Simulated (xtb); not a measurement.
xtb input (GFN2-xTB):

```bash
xtb mol.xyz --gfn 2 --sp --chrg 1 --uhf 0
```
mol.xyz:
```
5

Ta     0.00000000     0.00000000     0.00000000
H      1.25962295    -0.25206826     1.16703599
H     -1.24330471     0.99115504     0.69567699
H     -0.67284907    -1.53082799    -0.46475929
H      0.65653083     0.79174121    -1.39795369
```

Output:

```
           -------------------------------------------------
          |                Calculation Setup                |
           -------------------------------------------------

           -------------------------------------------------
          |                 G F N 2 - x T B                 |
           -------------------------------------------------

        Reference                      10.1021/acs.jctc.8b01176
      * Hamiltonian:
        H0-scaling (s, p, d)           1.850000    2.230000    2.230000
        zeta-weighting                 0.500000
      * Dispersion:
        s8                             2.700000
        a1                             0.520000
        a2                             5.000000
        s9                             5.000000
      * Repulsion:
        kExp                           1.500000    1.000000
        rExp                           1.000000
      * Coulomb:
        alpha                          2.000000
        third order                    shell-resolved
        anisotropic                    true
        a3                             3.000000
        a5                             4.000000
        cn-shift                       1.200000
        cn-exp                         4.000000
        max-rad                        5.000000

          ...................................................
          :                      SETUP                      :
          :.................................................:
          :  # basis functions                  14          :
          :  # atomic orbitals                  13          :
          :  # shells                            7          :
          :  # electrons                         8          :
          :  max. iterations                   250          :
          :  Hamiltonian                  GFN2-xTB          :
          :  restarted?                      false          :
          :  GBSA solvation                  false          :
          :  PC potential                    false          :
          :  electronic temp.          300.0000000     K    :
          :  accuracy                    1.0000000          :
          :  -> integral cutoff          0.2500000E+02      :
          :  -> integral neglect         0.1000000E-07      :
          :  -> SCF convergence          0.1000000E-05 Eh   :
          :  -> wf. convergence          0.1000000E-03 e    :
          :  Broyden damping             0.4000000          :
          :  net charge                          1          :
          :  unpaired electrons                  0          :
          ...................................................

 iter      E             dE          RMSdq      gap      omega  full diag
   1     -3.3909984 -0.339100E+01  0.540E+00    1.78       0.0  T
   2     -3.3916611 -0.662655E-03  0.361E+00    1.86       1.0  T
   3     -3.3919531 -0.292068E-03  0.326E-01    1.90       1.0  T
   4     -3.3920463 -0.931575E-04  0.240E-01    1.93       1.0  T
   5     -3.3920445  0.180760E-05  0.793E-02    1.94       1.0  T
   6     -3.3920487 -0.421109E-05  0.118E-02    1.93       3.8  T
   7     -3.3920488 -0.612246E-07  0.593E-03    1.93       7.5  T
   8     -3.3920488 -0.217071E-07  0.895E-05    1.93     499.8  T
   9     -3.3920488 -0.396128E-11  0.782E-07    1.93   57202.8  T

   *** convergence criteria satisfied after 9 iterations ***

         #    Occupation            Energy/Eh            Energy/eV
      -------------------------------------------------------------
         1        2.0000           -0.8893597             -24.2007
         2        2.0000           -0.6672826             -18.1577
         3        2.0000           -0.6672826             -18.1577
         4        2.0000           -0.6672826             -18.1577 (HOMO)
         5                         -0.5963159             -16.2266 (LUMO)
         6                         -0.5963159             -16.2266
         7                         -0.5523917             -15.0313
         8                         -0.5523917             -15.0313
         9                         -0.5523917             -15.0313
       ...                                ...                  ...
        13                          0.2806491               7.6369
      -------------------------------------------------------------
                  HL-Gap            0.0709667 Eh            1.9311 eV
             Fermi-level           -0.6317992 Eh          -17.1921 eV

 SCC (total)                   0 d,  0 h,  0 min,  0.002 sec
 SCC setup                      ...        0 min,  0.000 sec (  3.690%)
 Dispersion                     ...        0 min,  0.000 sec (  0.899%)
 classical contributions        ...        0 min,  0.000 sec (  0.632%)
 integral evaluation            ...        0 min,  0.000 sec ( 16.217%)
 iterations                     ...        0 min,  0.001 sec ( 56.146%)
 molecular gradient             ...        0 min,  0.000 sec ( 17.429%)
 printout                       ...        0 min,  0.000 sec (  4.490%)

         :::::::::::::::::::::::::::::::::::::::::::::::::::::
         ::                     SUMMARY                     ::
         :::::::::::::::::::::::::::::::::::::::::::::::::::::
         :: total energy              -3.380863465211 Eh    ::
         :: gradient norm              0.017807118954 Eh/a0 ::
         :: HOMO-LUMO gap              1.931102389101 eV    ::
         ::.................................................::
         :: SCC energy                -3.392048635282 Eh    ::
         :: -> isotropic ES            0.132606877876 Eh    ::
         :: -> anisotropic ES          0.002101459964 Eh    ::
         :: -> anisotropic XC          0.000160999307 Eh    ::
         :: -> dispersion             -0.001030922455 Eh    ::
         :: repulsion energy           0.011185170071 Eh    ::
         :: add. restraining           0.000000000000 Eh    ::
         :: total charge               1.000000000000 e     ::
         :::::::::::::::::::::::::::::::::::::::::::::::::::::

           -------------------------------------------------
          |                Property Printout                |
           -------------------------------------------------

    * Orbital Energies and Occupations

         #    Occupation            Energy/Eh            Energy/eV
      -------------------------------------------------------------
         1        2.0000           -0.8893597             -24.2007
         2        2.0000           -0.6672826             -18.1577
         3        2.0000           -0.6672826             -18.1577
         4        2.0000           -0.6672826             -18.1577 (HOMO)
         5                         -0.5963159             -16.2266 (LUMO)
         6                         -0.5963159             -16.2266
         7                         -0.5523917             -15.0313
         8                         -0.5523917             -15.0313
         9                         -0.5523917             -15.0313
        10                         -0.0688611              -1.8738
        11                          0.2806491               7.6369
        12                          0.2806491               7.6369
        13                          0.2806491               7.6369
      -------------------------------------------------------------
                  HL-Gap            0.0709667 Eh            1.9311 eV
             Fermi-level           -0.6317992 Eh          -17.1921 eV

     #   Z          covCN         q      C6AA      α(0)
     1  73 Ta       3.468     1.162   162.337    19.216
     2   1 H        0.867    -0.040     3.889     3.088
     3   1 H        0.867    -0.040     3.889     3.088
     4   1 H        0.867    -0.040     3.889     3.088
Note: The following floating-point exceptions are signalling: IEEE_DENORMAL
normal termination of xtb
     5   1 H        0.867    -0.040     3.889     3.088

 Mol. C6AA /au·bohr⁶  :        424.400773
 Mol. C8AA /au·bohr⁸  :      38942.386051
 Mol. α(0) /au        :         31.569334

Wiberg/Mayer (AO) data.
largest (>0.10) Wiberg bond orders for each atom

 ---------------------------------------------------------------------------
     #   Z sym  total        # sym  WBO       # sym  WBO       # sym  WBO
 ---------------------------------------------------------------------------
     1  73 Ta   3.450 --     2 H    0.863     3 H    0.863     5 H    0.863
                             4 H    0.863
     2   1 H    0.998 --     1 Ta   0.863
     3   1 H    0.998 --     1 Ta   0.863
     4   1 H    0.998 --     1 Ta   0.863
     5   1 H    0.998 --     1 Ta   0.863
 ---------------------------------------------------------------------------

Topologies differ in total number of bonds
Writing topology from bond orders to xtbtopo.mol

molecular dipole:
                 x           y           z       tot (Debye)
 q only:        0.000       0.000       0.000
   full:        0.000       0.000       0.000       0.000
molecular quadrupole (traceless):
                xx          xy          yy          xz          yz          zz
 q only:        0.000      -0.000      -0.000       0.000      -0.000       0.000
  q+dip:       -0.000       0.000       0.000      -0.000       0.000       0.000
   full:        0.000      -0.000      -0.000       0.000      -0.000      -0.000

           -------------------------------------------------
          | TOTAL ENERGY               -3.380863465211 Eh   |
          | GRADIENT NORM               0.017807118954 Eh/α |
          | HOMO-LUMO GAP               1.931102389101 eV   |
           -------------------------------------------------

------------------------------------------------------------------------
------------------------------------------------------------------------
 total:
 SCF:
```

The spin state was set by rule; other spins were not relaxed.
